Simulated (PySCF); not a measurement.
Gas-phase reaction: 3 GeH2F2 ⇌ 2 GeHF3 + GeH3 + H

Energies from PySCF (xtb for GFN2), thermal terms from the rigid-rotor harmonic-oscillator model, ideal gas at 1 bar. † marks an energy on the PBE0/def2-TZVP geometry and frequencies; other levels use their own. CCSD(T) freezes the core. 6-31G* has spherical d functions here. Open shells (unrestricted): GeH3 (multiplicity 2), H (multiplicity 2); the rest are closed-shell singlets. GFN2 has no spin-polarisation term. B3LYP is the form with VWN-RPA correlation. Ge: all electrons, no relativistic terms. GeH2F2, GeHF3, GeH3: computed as isolated molecules; such fragments, hydroxides, amides, oligomers or adducts are transient or little studied in the gas. CCSD(T) isn't extrapolated to the basis-set limit.

```tsv
level	ΔH°(298 K), kJ
B3LYP/6-31G*	326
B3LYP/def2-TZVP†	341
CCSD(T)/def2-TZVPP†	333
GFN2-xTB	481
M06-2X/def2-TZVP†	324
PBE/def2-SVP	[?]
PBE/def2-TZVP†	[?]
PBE0/def2-QZVP†	326
r2SCAN/def2-TZVP†	[?]
ωB97M-V/def2-TZVP†	[?]
ωB97X-V/def2-TZVP†	344
```

**Question.** Fill in the missing entries.

**Answer.** 
- PBE/def2-SVP, ΔH°(298 K), kJ: 323
- PBE/def2-TZVP†, ΔH°(298 K), kJ: 326
- r2SCAN/def2-TZVP†, ΔH°(298 K), kJ: 323
- ωB97M-V/def2-TZVP†, ΔH°(298 K), kJ: 337
